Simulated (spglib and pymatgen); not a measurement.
```cif
data_C2B4Rh4Tb2
_chemical_formula_sum 'Tb2 B4 Rh4 C2'
_space_group_name_H-M_alt 'I4/mmm'
_space_group_IT_number 139
_space_group_name_Hall '-I 4 2'
_cell_length_a 3.81318
_cell_length_b 3.81318
_cell_length_c 10.32393
_cell_angle_alpha 90.000
_cell_angle_beta 90.000
_cell_angle_gamma 90.000
loop_
_atom_site_label
_atom_site_type_symbol
_atom_site_symmetry_multiplicity
_atom_site_Wyckoff_symbol
_atom_site_fract_x
_atom_site_fract_y
_atom_site_fract_z
_atom_site_occupancy
Tb1 Tb 2 a 0.00000 0.00000 0.00000 1
B1 B 4 e 0.00000 0.00000 0.35512 1
Rh1 Rh 4 d 0.00000 0.50000 0.25000 1
C1 C 2 b 0.00000 0.00000 0.50000 1
```

**Question.** List the strongest reflections for Co Kα radiation (λ = 1.79026 Å).

**Answer.** Simulated powder pattern, Co Kα, λ = 1.79026 Å (kinematic, ideal powder, no thermal factors, no anomalous dispersion; the 30 strongest lines at most, above 1 %, up to 2θ = 90°):

| 2θ (°) | d (Å) | I/Imax (%) | hkl |
|---|---|---|---|
| 19.97 | 5.162 | 3.4 | (002) |
| 28.98 | 3.577 | 38 | (101) |
| 40.59 | 2.581 | 30 | (004) |
| 41.02 | 2.555 | 23 | (103) |
| 43.99 | 2.390 | 100 | (112) |
| 56.00 | 1.907 | 27 | (200) |
| 59.08 | 1.816 | 7.0 | (105) |
| 64.28 | 1.683 | 9.6 | (211) |
| 71.42 | 1.534 | 23 | (204) |
| 71.72 | 1.528 | 9.2 | (213) |
| 76.21 | 1.450 | 21 | (116) |
| 81.20 | 1.376 | 2.4 | (107) |
| 83.21 | 1.348 | 8.8 | (220) |
| 85.81 | 1.315 | 5.3 | (215) |
| 87.84 | 1.290 | 3.8 | (008) |

The structure is the DFT-relaxed one (GGA, GGA+U or r2SCAN) of Materials Project entry mp-12736. Worked out with spglib and pymatgen to 0.01 Å.
